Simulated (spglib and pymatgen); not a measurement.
**NdMgPd in P-62m**

Space group P-62m (No. 189); a = b = 7.6329 Å, c = 4.0996 Å, α = β = 90.00°, γ = 120.00°

```
atom  site  symmetry       x       y       z
----  ----  --------  ------  ------  ------
Nd      3f       m2m  0.0000  0.5846  0.0000
Mg      3g       m2m  0.7621  0.7621  0.5000
Pd      2d      -6..  0.3333  0.6667  0.5000
Pd      1a      -62m  0.0000  0.0000  0.0000
```

### Question
Describe the stacking of atomic layers parallel to (100) and the surface mesh of an ideal cut.

### Answer
Surface mesh 4.100 Å × 7.633 Å, angle 90.0°, area 31.29 Å². The stacking repeats (up to a lateral shift) every 6.610 Å. Layers (atoms within 0.1 Å grouped), per mesh:

| layer | height (Å) | atoms | gap to next (Å) |
|---|---|---|---|
| 1 | 0.00 | Mg | 0.63 |
| 2 | 0.63 | Pd | 0.54 |
| 3 | 1.17 | Nd | 1.12 |
| 4 | 2.29 | Nd | 0.54 |
| 5 | 2.83 | Pd | 0.63 |
| 6 | 3.46 | Mg | 1.57 |
| 7 | 5.04 | Mg Nd Pd | 1.57 |

Coordinates from mp-1205891 of the Materials Project (computed, not measured). Analysis: spglib and pymatgen, 0.01 Å.
